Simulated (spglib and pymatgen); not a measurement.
Space group Pnma (No. 62); a = 13.8385 Å, b = 4.0747 Å, c = 13.8308 Å, α = β = γ = 90.00°

| atom | site | symmetry | x | y | z |
|---|---|---|---|---|---|
| Yb | 4c | .m. | 0.0837 | 0.2500 | 0.4018 |
| Yb | 4c | .m. | 0.0905 | 0.2500 | 0.9084 |
| Pb | 4c | .m. | 0.2341 | 0.2500 | 0.6736 |
| Se | 4c | .m. | 0.3761 | 0.2500 | 0.0479 |
| Se | 4c | .m. | 0.2791 | 0.2500 | 0.3377 |
| Se | 4c | .m. | 0.0702 | 0.2500 | 0.1214 |
| Se | 4c | .m. | 0.0086 | 0.2500 | 0.7173 |

### Question
Do the factor-group analysis of the Γ-point phonons.

### Answer
Point group mmm, 28 atoms in the primitive cell, 84 modes. Γ = 14Ag + 7B1g + 14B2g + 7B3g + 7Au + 14B1u + 7B2u + 14B3u. Acoustic: B1u + B2u + B3u. IR active: 13B1u + 6B2u + 13B3u. Raman active: 14Ag + 7B1g + 14B2g + 7B3g. Silent: 7Au. (Labels as in phonopy's character tables, standard setting.)

### Question
Can this crystal be polar, piezoelectric or chiral, and how many independent tensor components has it?

### Answer
| Quantity | Value |
|---|---|
| Point group | mmm |
| Centre of inversion | yes |
| Chiral (Sohncke) group | no |
| Spontaneous polarisation | forbidden |
| Dielectric tensor | 3 independent; non-zero ε11, ε22, ε33 |
| Piezoelectric tensor | all zero |
| Elastic tensor | 9 independent; non-zero C11, C12, C13, C22, C23, C33, C44, C55, C66 |

(Cartesian frame: a along x, b in the xy plane; Voigt indices.)

Structure: Materials Project mp-1194123, relaxed with DFT. By spglib and pymatgen, symprec 0.01 Å.
